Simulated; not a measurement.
Job for the program: R-PBE/def2-TZVPP on CH6BFSi (SMILES CB(F)[SiH3]), a point of a torsion scan.

Input for the program:
```yaml
crystal:
  periodic: [false, false, false]
  atoms:
    - {symbol: C, position_ang: [1.57207410, 0.20148415, -0.15632942]}
    - {symbol: B, position_ang: [0.24372991, -0.30953610, 0.53073129]}
    - {symbol: F, position_ang: [0.41750645, -1.02951440, 1.63375327]}
    - {symbol: Si, position_ang: [-1.60338720, -0.00952557, -0.12216998]}
    - {symbol: H, position_ang: [2.12977061, -0.64902776, -0.55211032]}
    - {symbol: H, position_ang: [2.23506600, 0.67306347, 0.56922994]}
    - {symbol: H, position_ang: [1.41199348, 0.89779606, -0.97464309]}
    - {symbol: H, position_ang: [-2.57333827, 0.24764600, 0.94986630]}
    - {symbol: H, position_ang: [-2.12131810, -1.16881150, -0.86406321]}
    - {symbol: H, position_ang: [-1.70417373, 1.13046636, -1.04386638]}
basis:
  gaussian:
    orbitals: def2-TZVPP
hamiltonian:
  xc: {name: PBE}
scf: {lower_state_search: off}
```

The log:

```
WARN dft: RAYON_NUM_THREADS=1 ignored (pool sized by the plan → 1); use --threads N
Functional definition: PBE
these checks for a lower state are left out or cut short: stability, starts, cluster_reference, orbital_swaps, neighbouring_geometries, increment
integrals: 0.12 GiB planned
1147 factors; their error is unknown
mean field: 0.89 GiB planned
mean field evaluation 1: about -12390.2804 eV, gradient 6.4e1 eV
mean field evaluation 2: about -12381.0642 eV, gradient 8.3e1 eV
mean field evaluation 4: about -12399.2209 eV, gradient 6.8e0 eV
mean field evaluation 8: about -12399.3034 eV, gradient 1.3e-1 eV
mean field evaluation 16: about -12399.2745 eV, gradient 2.1e-4 eV
mean field -12399.27453862 eV, -455.6649347641 hartree, gradient 3.0e-6 eV, S^2 0.000000; 0 other end points of the search recorded, 0 dependent functions left out
reference -12399.27458473 eV, -455.6649364586 hartree; 20, 20 occupied and 199, 199 virtual orbitals, 1147 factors
Total energy: -12399.27458473 eV, -455.6649364586 hartree
Checks for a lower state left out: stability, starts, cluster_reference, orbital_swaps, neighbouring_geometries, increment
```

The run converged.

Cost: around 3.0 core-seconds (rough).
